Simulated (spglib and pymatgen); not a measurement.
Space group Fm-3m (No. 225); a = b = c = 5.9712 Å, α = β = γ = 90.00°

| atom | site | symmetry | x | y | z |
|---|---|---|---|---|---|
| V | 8c | -43m | 0.2500 | 0.2500 | 0.2500 |
| V | 4b | m-3m | 0.5000 | 0.5000 | 0.5000 |
| Os | 4a | m-3m | 0.0000 | 0.0000 | 0.0000 |

The cell is strained by +2 % along [010]; perpendicular directions and fractional coordinates are kept.

Question: What space group results, and how do the sites split?

Answer: Tetragonal, point group 4/mmm (order 16, from 48), Pearson symbol tI8. (No energy is implied.) Sites in one of the equivalent settings:

Space group I4/mmm (No. 139); a = b = 4.222 Å, c = 6.091 Å, α = β = γ = 90.00°

| atom | site | symmetry | x | y | z |
|---|---|---|---|---|---|
| V | 4d | -4m2 | 0.0000 | 0.5000 | 0.2500 |
| V | 2b | 4/mmm | 0.0000 | 0.0000 | 0.5000 |
| Os | 2a | 4/mmm | 0.0000 | 0.0000 | 0.0000 |

Coordinates from mp-866121 of the Materials Project (computed, not measured). Worked out with spglib and pymatgen to 0.01 Å.
